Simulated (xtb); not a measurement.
Input file for xtb: GFN-FF on CH4BBrO (SMILES COBBr), a point of a torsion scan.

```
$ xtb mol.xyz --gfnff --sp --chrg 0 --uhf 0
8

C     -1.14304884     0.01253438     0.09758433
O      0.05536106    -0.30800556    -0.57122169
B      1.29114773    -0.18097527    -0.15494873
Br     1.81540593     1.16001452     1.08523464
H     -0.98032821     0.74133262     0.89790262
H     -1.55689689    -0.90666088     0.51655448
H     -1.84239743     0.42239923    -0.63255964
H      2.12721700    -0.77362039    -0.72238667
```

It printed:

```
[...]
           -------------------------------------------------
          |                Calculation Setup                |
           -------------------------------------------------



          ==================== Thresholds ====================
          CN  :   150.00000
          rep :   500.00000
          disp:  2500.00000
          HB1 :   250.00000
          HB2 :   450.00000

          Pauling EN used:
          Z : 1  EN :  2.20
          Z : 5  EN :  2.04
          Z : 6  EN :  2.55
          Z : 8  EN :  3.44
          Z :35  EN :  2.96
          electric field strengths (au): 0.000

           -------------------------------------------------
          |           Force Field Initialization            |
           -------------------------------------------------

          distances ...
          ----------------------------------------
          generating topology and atomic info file ...
          pair mat ...
          computing topology distances matrix with Floyd-Warshall algo ...
          making topology EEQ charges ...
          #fragments for EEQ constrain: 1
          ----------------------------------------
          generating topology and atomic info file ...
          pair mat ...
          computing topology distances matrix with Floyd-Warshall algo ...
          making topology EEQ charges ...
          #fragments for EEQ constrain: 1
          rings ...
          # BATM   22
          # H in HB   1
          doing iterative Hueckel for 1 subsystem(s) ...

  atom   neighbors  erfCN metchar sp-hybrid imet pi  qest     coordinates
    1  C       4    3.49   0.00         3    0    0   0.038   -2.160049    0.023687    0.184408
    2  O       2    1.93   0.00         3    0    1  -0.337    0.104617   -0.582046   -1.079453
    3  B       3    2.78   0.02         2    0    1   0.121    2.439916   -0.341994   -0.292811
    4  Br      1    0.99   0.00         0    0    0  -0.047    3.430620    2.192110    2.050796
    5  H       1    0.97   0.00         0    0    0   0.059   -1.852552    1.400916    1.696790
    6  H       1    0.97   0.00         0    0    0   0.059   -2.942109   -1.713341    0.976146
    7  H       1    0.97   0.00         0    0    0   0.059   -3.481627    0.798219   -1.195364
    8  H       1    0.96   0.01         0    0    0   0.049    4.019858   -1.461931   -1.365113

          #atoms :   8
          #bonds :   7
          #angl  :   10
          #tors  :   6
          #nmol  :   1
          #optfrag :   1
           -------------------------------------------------
          |                   G F N - F F                   |
          |          A general generic force-field          |
          |                  Version 1.0.3                  |
           -------------------------------------------------
          Number of HB bonds (bound hydrogen)     6
          Number of HB bonds (unbound hydrogen)   0
          Number of XB bonds                      0

 E+G (total)                   0 d,  0 h,  0 min,  0.000 sec
 distance/D3 list               ...        0 min,  0.000 sec (  1.031%)
 non bonded repulsion           ...        0 min,  0.000 sec ( 15.348%)
 dCN                            ...        0 min,  0.000 sec (  4.411%)
 EEQ energy and q               ...        0 min,  0.000 sec ( 13.953%)
 D3                             ...        0 min,  0.000 sec ( 13.692%)
 EEQ gradient                   ...        0 min,  0.000 sec (  3.320%)
 bonds                          ...        0 min,  0.000 sec (  8.192%)
 bend and torsion               ...        0 min,  0.000 sec ( 15.312%)
 bonded ATM                     ...        0 min,  0.000 sec (  6.219%)
Note: The following floating-point exceptions are signalling: IEEE_UNDERFLOW_FLAG IEEE_DENORMAL
normal termination of xtb
 HB/XB (incl list setup)        ...        0 min,  0.000 sec ( 13.107%)

         :::::::::::::::::::::::::::::::::::::::::::::::::::::
         ::                     SUMMARY                     ::
         :::::::::::::::::::::::::::::::::::::::::::::::::::::
         :: total energy              -0.934673450321 Eh    ::
         :: gradient norm              0.046486138219 Eh/a0 ::
         ::.................................................::
         :: bond energy               -0.932668992138 Eh    ::
         :: angle energy               0.005070242131 Eh    ::
         :: torsion energy             0.001895010021 Eh    ::
         :: repulsion energy           0.043300376988 Eh    ::
         :: electrostat energy        -0.047999606534 Eh    ::
         :: dispersion energy         -0.002987730679 Eh    ::
         :: HB energy                  0.000000000000 Eh    ::
         :: XB energy                  0.000000000000 Eh    ::
         :: bonded atm energy         -0.001282750111 Eh    ::
         :: external energy            0.000000000000 Eh    ::
         :: add. restraining           0.000000000000 Eh    ::
         :: total charge              -0.000000000000 e     ::
         :::::::::::::::::::::::::::::::::::::::::::::::::::::

           -------------------------------------------------
          |                Property Printout                |
           -------------------------------------------------

molecular dipole:
                 x           y           z       tot (Debye)
 q only:       -0.326      -0.073       0.214       1.008

           -------------------------------------------------
          | TOTAL ENERGY               -0.934673450321 Eh   |
          | GRADIENT NORM               0.046486138219 Eh/α |
           -------------------------------------------------
########################################################################
[WARNING] Runtime exception occurred
-1- gfnff_setup: Could not read topology file.
########################################################################

------------------------------------------------------------------------
------------------------------------------------------------------------
 total:
 SCF:
```

The run finished.

Cost: very roughly 0.020 core-seconds.
